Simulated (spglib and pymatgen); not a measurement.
```
CELL_PARAMETERS angstrom
     -3.16943     3.16943     6.35630
      3.16943    -3.16943     6.35630
      3.16943     3.16943    -6.35630
ATOMIC_POSITIONS crystal
  Cd 0.75000 0.25000 0.50000
  Cd 0.25000 0.75000 0.50000
  Ga 0.50000 0.50000 0.00000
  Cu 0.00000 0.00000 0.00000
  Te 0.64169 0.64169 0.50684
  Te 0.35831 0.86515 0.00000
  Te 0.13485 0.13485 0.49316
  Te 0.86515 0.35831 0.00000
```

Q: Compute the reciprocal basis b1, b2, b3 (a_i·b_j = 2π δ_ij).

A: rows in 1/Å:
```
0.0000  0.9912  0.4942
0.9912  0.0000  0.4942
0.9912  0.9912  0.0000
```

Zone volume 0.9712 Å⁻³.

Q: How many irreducible k-points remain of a Γ-centred 8×8×8 mesh, with time reversal?

A: 59 of 512.

Q: Give a standard band path and its points in this reciprocal basis.

A: This is not unique; one that fits is the path of Hinuma et al. (seekpath, lattice type tI2): Γ–X, X–P, P–N, N–Γ, Γ–M, M–S, S_0–Γ, X–R, G–M.

```
point       k1      k2       k3
-----  -------  ------  -------
Γ       0.0000  0.0000   0.0000
X       0.0000  0.0000   0.5000
P       0.2500  0.2500   0.2500
N       0.0000  0.5000   0.0000
M       0.5000  0.5000  -0.5000
S       0.3122  0.6878  -0.3122
S_0    -0.3122  0.3122   0.3122
R      -0.1243  0.1243   0.5000
G       0.5000  0.5000  -0.1243
```

The structure is the DFT-relaxed one (GGA, GGA+U or r2SCAN) of Materials Project entry mp-1227008. By spglib and pymatgen, symprec 0.01 Å.
